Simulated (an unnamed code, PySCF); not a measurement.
C2H2, SMILES `[C]=C` (excited triplet) (charge 0, multiplicity 3). This triplet is an excited state, 2.06 eV above the relaxed singlet at the level B3LYP-D3(BJ)/def2-TZVP (PySCF).

These are frozen-core CCSD(T)/cc-pVDZ // B3LYP-D3(BJ)/def2-TZVP in unnamed-code values and carry that method's errors.

Input for the unnamed code:
```yaml
crystal:
  periodic: [false, false, false]
  atoms:
    - { symbol: C, position_ang: [1.25351, -0.168494, -0.016525] }
    - { symbol: C, position_ang: [-0.043726, 0.005877, 0.000567] }
    - { symbol: H, position_ang: [-0.480418, 1.005709, 0.024485] }
    - { symbol: H, position_ang: [-0.729367, -0.843093, -0.008527] }
basis:
  gaussian: { orbitals: cc-pVDZ }
correlation:
  method: ccsd_t
magnetization:
  spin_polarized: true
  initial_magnetization: 2
```

Output:

```
Functional definition: HF
350 factors; integrals over basis functions are off by at most 1.1e-3 eV
mean field evaluation 1: about -2085.9420 eV, gradient 1.3e1 eV
mean field evaluation 2: about -2085.9444 eV, gradient 1.3e1 eV
mean field evaluation 4: about -2087.7026 eV, gradient 3.3e0 eV
mean field evaluation 8: about -2088.1988 eV, gradient 6.1e-1 eV
mean field evaluation 16: about -2087.3522 eV, gradient 5.6e0 eV
mean field evaluation 32: about -2087.3590 eV, gradient 7.1e-1 eV
mean field evaluation 64: about -2086.5222 eV, gradient 8.7e0 eV
mean field evaluation 96: about -2087.2245 eV, gradient 1.6e-2 eV
mean field evaluation 128: about -2087.2172 eV, gradient 4.0e-1 eV
mean field evaluation 160: about -2085.0708 eV, gradient 5.5e-2 eV
mean field evaluation 192: about -2084.0514 eV, gradient 2.1e-1 eV
mean field -2088.22124310 eV, -76.7407152368 hartree, gradient 1.1e-6 eV, S^2 2.336175; 6 other end points of the search recorded, 0 dependent functions left out
determinant -2088.22124310 eV, -76.7407152368 hartree, with singles and doubles -2094.38759864 eV, -76.9673246231 hartree
determinant -2087.22450924 eV, -76.7040859431 hartree, with singles and doubles -2093.35162210 eV, -76.9292531876 hartree
determinant -2085.07040311 eV, -76.6249240028 hartree, with singles and doubles -2091.05421695 eV, -76.8448251054 hartree
2 core orbitals not correlated
reference -2088.22124310 eV, -76.7407152368 hartree; 6, 4 occupied and 30, 32 virtual orbitals, 350 factors
second order -5.13344313 eV of doubles, -0.00000000 eV of singles
cycle   1  -6.16820725 eV  change   -1.9e-3 eV  update   3.0e-3
cycle   2  -6.17126934 eV  change   -3.1e-3 eV  update   2.3e-3
cycle   3  -6.17309589 eV  change   -1.8e-3 eV  update   1.0e-3
cycle   4  -6.17404329 eV  change   -9.5e-4 eV  update   4.7e-4
cycle   5  -6.17563118 eV  change   -1.6e-3 eV  update   2.1e-4
cycle   6  -6.17605179 eV  change   -4.2e-4 eV  update   8.0e-5
cycle   7  -6.17608524 eV  change   -3.3e-5 eV  update   3.1e-5
cycle   8  -6.17607612 eV  change    9.1e-6 eV  update   7.1e-6
perturbative correction -0.21316733 eV, -0.0078337550 hartree
Total energy: -2094.61048656 eV, -76.9755156029 hartree
```
